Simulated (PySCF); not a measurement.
Gas-phase reaction: 2 CH3C(CH3)2CH3 + 2 CF2 → 3 C4H8 (cyclic) + 4 F

Energies from PySCF, thermal terms from the rigid-rotor harmonic-oscillator model, ideal gas at 1 bar. Table values come from the NASA 1993 polynomials. After a fit of one offset per element over all species, the range-separated, M06-2X, PBE0/def2-QZVP and CCSD(T)/def2-TZVPP enthalpies, where run, lie to one side of the table for CF2 (-21 kJ/mol): a fault of the table's entry, another state or a shared error of the levels is possible; this was not checked at source. † marks an energy on the PBE0/def2-TZVP geometry and frequencies; other levels use their own. 6-31G* has spherical d functions here. Open shells (unrestricted): F (multiplicity 2); the rest are closed-shell singlets. Spin-orbit splitting is ignored; it lowers the true energy and changes the entropy of F. B3LYP is the form with VWN-RPA correlation. The table's entry may be an old estimate for CH3C(CH3)2CH3, CF2, C4H8 (cyclic) (not checked at source).

| level | ΔH°(298 K), kJ |
|---|---|
| table | 1100.8 |
| B3LYP/6-31G* | (withheld) |
| B3LYP/def2-TZVP† | (withheld) |
| M06-2X/def2-TZVP† | (withheld) |
| LDA/def2-TZVP† | 1413.1 |
| ωB97X-V/def2-TZVP† | 1110.1 |

Problem. Some entries are withheld; supply them.

Solution. 
- B3LYP/6-31G*, ΔH°(298 K), kJ: 1109.6
- B3LYP/def2-TZVP†, ΔH°(298 K), kJ: 1092.7
- M06-2X/def2-TZVP†, ΔH°(298 K), kJ: 1118.8
